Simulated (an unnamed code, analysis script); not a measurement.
## LaMnO3: magnetic anisotropy by several levels: cost of one run

unnamed code; unnamed-code DFT on spinors with self-consistent spin-orbit coupling, moments typed along an axis; PBEsol+U, PAW set soft_1; PAW set soft_1. The cell holds 10 atoms.

Input file input.yaml:

```yaml
crystal:
  lattice:
    - [2.7504, 1.5879441804, 4.4253333333]
    - [-2.7504, 1.5879441804, 4.4253333333]
    - [0.0, -3.1758883608, 4.4253333333]
  atoms:
    - { symbol: La, position: [0.75, 0.75, 0.75] }
    - { symbol: La, position: [0.25, 0.25, 0.25] }
    - { symbol: Mn, position: [0.0, 0.0, 0.0], spin: 3.44, spin_axis: [1.0, 0.0, 0.0] }
    - { symbol: Mn, position: [0.5, 0.5, 0.5], spin: 3.44, spin_axis: [1.0, 0.0, 0.0] }
    - { symbol: O, position: [0.8067, 0.6933, 0.25] }
    - { symbol: O, position: [0.25, 0.8067, 0.6933] }
    - { symbol: O, position: [0.6933, 0.25, 0.8067] }
    - { symbol: O, position: [0.1933, 0.3067, 0.75] }
    - { symbol: O, position: [0.75, 0.1933, 0.3067] }
    - { symbol: O, position: [0.3067, 0.75, 0.1933] }
kpoints:
  mp_grid: { grid: [6, 6, 6] }
hamiltonian:
  xc: pbesol
  hubbard:
    projectors: ortho-atomic
    sites: [{ species: Mn, l: d, u_eff: 4.0 }]
  pseudopotentials: { kind: paw_fr, paw: { folder: soft_1 }, xc_functional: pbe }
scf:
  occupations: { method: fermi_dirac, width: 0.05 }
  max_iter: 120
  convergence: { dr2_threshold: 1.0e-08 }
basis:
  ecutwfc: 420.0
magnetization:
  noncollinear: true
  spin_orbit: true
output:
  hubbard: { sites: [{ species: Mn, l: d }] }
```

Launch:

```console
dft run input.yaml --threads 1 --pin off --max-ram 2048MiB --backend cpu --events-out ev --progress --plain --runs-dir out
```

For reference, a run of the same kind (10 atoms, 32 k-points, 108 bands, 2,253 plane waves and two-component spinors; 13 SCF cycles) took 5 min and 1.6 GiB on the same hardware.

Q: Estimate wall time and peak memory on 1 thread of Arm Neoverse V2, shared host.

A cutoff of 420 eV is a sphere of radius 10.5 Å⁻¹, so a cell of 116 Å³ holds about V·G³/6π² = 2,266 plane waves. Symmetry cuts the 6×6×6 mesh from 216 to 68 points. The run has 68 k-points, 108 bands, 2,253 plane waves and two-component spinors. Taking the work of a cycle as k-points × spins × bands × plane waves, that is 2.1 times the reference, or 11 min at the reference's 13 cycles. The run needed 21 SCF cycles, which makes it about 17 min. One copy of the wavefunctions takes 0.49 GiB at 16 bytes a coefficient, against 0.23 GiB in the reference; grids, projectors and work arrays come on top. Measured: about 28 min, with a peak of 1.9 GiB. The run took longer than this simple count says.

[Logs and program files are shortened in this print: banners, set-up blocks, solver, clock and traceback lines can be left out without a mark of their own.]

[Logs are printed without paths, hosts, clocks, repeated set-up lines and the standing remarks that a program may print on its own settings, such as how far it seeks lower states.]

[Hosts, paths, dates, database ids (printed as entryN), source tags and the programs' standing remarks are cut or masked in the printed files.]
